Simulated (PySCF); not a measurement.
**From computed data to an observable: entropy of an ideal gas**

C3H3BO3, SMILES C=C1OB(O)C1=O.

Geometry: PBE0-D3(BJ)/def2-SVP. The structure was generated by enumeration, and PubChem lists no compound with its InChIKey, so it may never have been made. Other conformers were not sampled.

PBE0-D3(BJ)/def2-SVP (PySCF) gives the harmonic wavenumbers 111, 248, 259, 295, 430, 526, 574, 599, 727, 737, 794, 892, 917, 923, 965, 1164, 1269, 1379, 1562, 1778, 1928, 3188, 3302, 3926 cm⁻¹ and the rotational temperatures 0.2124, 0.1186, 0.0761 K. The molar mass is 97.86 g/mol, the symmetry number 1, the spin multiplicity 1.

### Question
Work out the entropy at 298.15 K and 1 atm in the rigid-rotor, harmonic-oscillator model.

### Answer

Translation (Sackur–Tetrode at 1 atm): S = R[1.5 ln M + 2.5 ln T − 1.16487] = 165.9 J/(mol K).
Rotation: q = (√π/σ) T^1.5/√(θA θB θC) = 208000, S = R[ln q + 3/2] = 114.3 J/(mol K).
Vibration: with u = 1.4388 ν/T, each mode gives R[u/(e^u − 1) − ln(1 − e^−u)]:
```tsv
ν (cm⁻¹)	modes	u	S (J/(mol K))
111	1	0.54	13.60
248	1	1.20	7.30
259	1	1.25	6.98
295	1	1.42	6.05
430	1	2.08	3.59
526	1	2.54	2.49
574	1	2.77	2.08
599	1	2.89	1.89
727	1	3.51	1.15
737	1	3.56	1.11
794	1	3.83	0.89
892	1	4.30	0.60
917	1	4.43	0.55
923	1	4.45	0.53
965	1	4.66	0.45
1164	1	5.62	0.20
1269	1	6.12	0.13
1379	1	6.65	0.08
1562	1	7.54	0.04
1778	1	8.58	0.01
1928	1	9.30	0.01
```
The stiffer modes add less than 0.005 each. Sum 49.7 J/(mol K).
Spin: R ln 1 = 0.0 J/(mol K).
Total 330.0 J/(mol K); the program's own thermochemistry gives 329.9. Translation makes up 50 % and vibration 15 %. Anharmonicity, hindered rotation and orbital degeneracy are left out.
